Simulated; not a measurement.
Consider Cs2KSBr (antiperovskite-derived) (P4/mmm).

Symmetry: P4/mmm, No. 123, tetragonal system. The conventional cell has a = 6.602 Å, b = 6.602 Å, c = 5.861 Å, α = 90.00°, β = 90.00°, γ = 90.00°. Nearest to Br lie 8 Cs at 4.41 Å. Nearest to S lie 2 K at 2.93 Å and 4 Cs at 3.30 Å. Nearest to Cs lie 2 S at 3.30 Å and 4 K at 4.41 Å and 4 Br at 4.41 Å. Nearest to K lie 2 S at 2.93 Å. It derives from K3SBr. Farther neighbours and most contacts between anions are not listed.

```xyz
5
Lattice="6.6022 0.0000 0.0000 0.0000 6.6022 0.0000 0.0000 0.0000 5.8606" Properties=species:S:1:pos:R:3 pbc="T T T"
Br    0.0000    0.0000    0.0000
S     3.3011    3.3011    2.9303
Cs    0.0000    3.3011    2.9303
K     3.3011    3.3011    0.0000
Cs    3.3011    0.0000    2.9303
```

The structure was relaxed with PBE-D3(BJ). The runs that relaxed it are not among those shown. Spin-orbit coupling is left out unless a run names it. PAW set soft_2, made with PBE.

Gaps computed with an electronic-structure code without a self-energy: PBE 1.23 eV and HSE06 2.07 eV.

Question: Estimate the G0W0@PBE gap with 2×2×2 mesh, 762 empty bands, screening to 120 eV, default PAW files.

About 2.90 eV: on its mesh the run moves the gap from 1.17 eV by +1.73 eV. Among the scalar-relativistic levels given, HSE06 is nearest (−0.83 eV). Bands and cutoff are finite, so the gap is not at the basis limit. The miss can reach some tenths of an eV and take either sign; the mesh is an error of its own. The 2×2×2 mesh is coarse for this cell (its supercell is 12 Å along the shortest edge). The RPA ε∞ on it, from the PBE start, is 2.79 and 3.32; such meshes misread the long-range screening, most where the gap is narrow. The many-body steps are scalar-relativistic: spin-orbit coupling is not in them. The program marks a band-edge row as in doubt, so the gap is less sure than its digits.

Wall times in the study that this comes from, which may hold more runs than are used here (Cs2KSBr, 5 atoms, cutoff 420 eV), all on 4 threads of Arm Neoverse V2, shared host:

| run | level | k-mesh | empty bands | screening cutoff | frequencies | wall time |
| --- | --- | --- | --- | --- | --- | --- |
| SCF and bands | PBE | 4×4×4 | – | – | – | 4.9 s |
| G0W0 | PBE | 2×2×2 | 762 | 120 eV | contour deformation | 2.7 min |
| SCF and bands | HSE06 | 2×2×4 | – | – | – | 43 s |

[Paths, hosts, dates, memory and timing lines, banners, echoed tables and standing remarks are left out of the program output.]

[Logs are printed without paths, hosts, clocks, repeated set-up lines and the standing remarks that a program may print on its own settings, such as how far it seeks lower states.]

[Runs of the session that timed out or met a known fault of the program may be left out.]

[Cells called generated may have been cut or substituted from an entry of the Crystallography Open Database or the Materials Project.]

[Hosts, paths, dates, database ids (printed as entryN), source tags and the programs' standing remarks are cut or masked in the printed files.]
